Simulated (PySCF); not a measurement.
Gas-phase reaction: Si2H5 + 3 SiCl3 ⇌ 2 SiH + 3 SiHCl3

Energies from PySCF, thermal terms from the rigid-rotor harmonic-oscillator model, ideal gas at 1 bar. † marks an energy on the PBE0/def2-TZVP geometry and frequencies; other levels use their own. MP2 and CCSD(T) freeze the core. 6-31G* has spherical d functions here. Open shells (unrestricted): Si2H5 (multiplicity 2), SiCl3 (multiplicity 2), SiH (multiplicity 2, electronic degeneracy 4); the rest are closed-shell singlets. Spin-orbit splitting is ignored; it lowers the true energy and changes the entropy of SiH. B3LYP is the form with VWN-RPA correlation. Si2H5: computed as isolated molecules; such fragments, hydroxides, amides, oligomers or adducts are transient or little studied in the gas. MP2 isn't extrapolated to the basis-set limit; its ΔH°(298 K) is 4.1 kJ in def2-SVP and 19.8 kJ in def2-TZVPP. CCSD(T) isn't extrapolated to the basis-set limit; its ΔH°(298 K) is -19.9 kJ in def2-SVP and -5.0 kJ in def2-TZVPP. The harmonic model lacks anharmonicity and excited electronic states, which grow with temperature; levels with a mode under 35 cm⁻¹ are left out. Internal rotation in Si2H5 is treated as a harmonic vibration of one conformer, which makes the entropy rough. Warning, large T1 diagnostic: SiH (CCSD(T)/def2-TZVPP†).

| level | ΔE electronic, kJ | ΔH°(298 K), kJ | ΔS°(298 K), J/K | ΔG°(1400 K), kJ |
|---|---|---|---|---|
| B3LYP/6-31G* | 42 | 37 | 86 | -77 |
| B3LYP/def2-TZVP† | 40 | 35 | 88 | -82 |
| BLYP/def2-TZVP† | 51 | 46 | 88 | -71 |
| CCSD(T)/def2-SVP† | -15 | -20 | 88 | -137 |
| CCSD(T)/def2-TZVPP† | 0 | -5 | 88 | -122 |
| HF/6-31G* | 17 | 12 | 91 | -111 |
| MP2/def2-SVP† | 9 | 4 | 88 | -113 |
| MP2/def2-TZVPP† | 25 | 20 | 88 | -97 |
| PBE/def2-TZVP† | 95 | 90 | 88 | -27 |
| r2SCAN/def2-TZVP† | 112 | 106 | 88 | -10 |
| ωB97M-V/def2-TZVP† | 1 | -4 | 88 | -121 |
ΔH° is lowest at CCSD(T)/def2-SVP† and highest at r2SCAN/def2-TZVP†. No reference value is set beside these.
